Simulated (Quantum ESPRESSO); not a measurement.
Field gradients of Sr$_{2}$ZrSnO$_{6}$ from PBE PAW (JTH datasets; density from pw.x of a modified build of Quantum ESPRESSO, gradients reconstructed from it by a script), 22.5 Ha, k-mesh 5×5×5 through Γ:

```
SnSr2ZrO6
1.0
    0.00000     4.19438     4.06980
    4.19438     0.00000     4.06980
    4.19438     4.19438     0.00000
Sr Zr Sn O
2 1 1 6
Direct
  0.25000   0.25000   0.25000
  0.75000   0.75000   0.75000
  0.50000   0.50000   0.50000
  0.00000   0.00000   0.00000
  0.75076   0.24924   0.24924
  0.24924   0.75076   0.75076
  0.24924   0.75076   0.24924
  0.75076   0.24924   0.75076
  0.24857   0.24857   0.75143
  0.75143   0.75143   0.24857
```
The cell was made here from a computed Materials Project entry: strained by -2 % along the cube axis and by +1 % across it, atoms relaxed (PBE without dispersion, pw.x of Quantum ESPRESSO, symmetry kept). The parent is Sr2ZrSnO6 in Fm-3m; whether this form has been observed was not checked. Stability against distortions was not tested. The run has no spin polarisation.

Vzz is the sum of three terms, each taken along its main axis: the smooth valence density, the ions (nucleus and frozen core) with the augmentation charges of all other spheres, and the all-electron minus smooth density in the atom's own sphere. The split hangs on the datasets.  Cores are frozen. Against all-electron runs on small test molecules, this scheme's |Vzz| missed by −2 to +6 % on O. Sr, Zr, Sn had no test against all-electron runs. Spin–orbit coupling is left out, a limit on Sn.

```json
[
 {"site": "Sr (atoms 1, 2)", "smooth valence density": "0.002", "ions and other spheres": "-0.002", "own sphere": "[?]", "Vzz (a.u.)": "[?]"},
 {"site": "Zr (atom 3)", "smooth valence density": "-0.034", "ions and other spheres": "0.033", "own sphere": "[?]", "Vzz (a.u.)": "[?]"},
 {"site": "Sn (atom 4)", "smooth valence density": "-0.041", "ions and other spheres": "0.043", "own sphere": "[?]", "Vzz (a.u.)": "[?]"},
 {"site": "O1 (atoms 5, 6, 7, 8)", "smooth valence density": "-0.383", "ions and other spheres": "0.496", "own sphere": "[?]", "Vzz (a.u.)": "[?]"},
 {"site": "O2 (atoms 9, 10)", "smooth valence density": "-0.444", "ions and other spheres": "0.563", "own sphere": "[?]", "Vzz (a.u.)": "[?]"}
]
```

Q: What belongs in the gaps?

A: 
- Sr (atoms 1, 2), own sphere: -0.032
- Sr (atoms 1, 2), Vzz (a.u.): -0.032
- Zr (atom 3), own sphere: -0.490
- Zr (atom 3), Vzz (a.u.): -0.491
- Sn (atom 4), own sphere: -0.601
- Sn (atom 4), Vzz (a.u.): -0.600
- O1 (atoms 5, 6, 7, 8), own sphere: 0.299
- O1 (atoms 5, 6, 7, 8), Vzz (a.u.): 0.412
- O2 (atoms 9, 10), own sphere: 0.286
- O2 (atoms 9, 10), Vzz (a.u.): 0.405
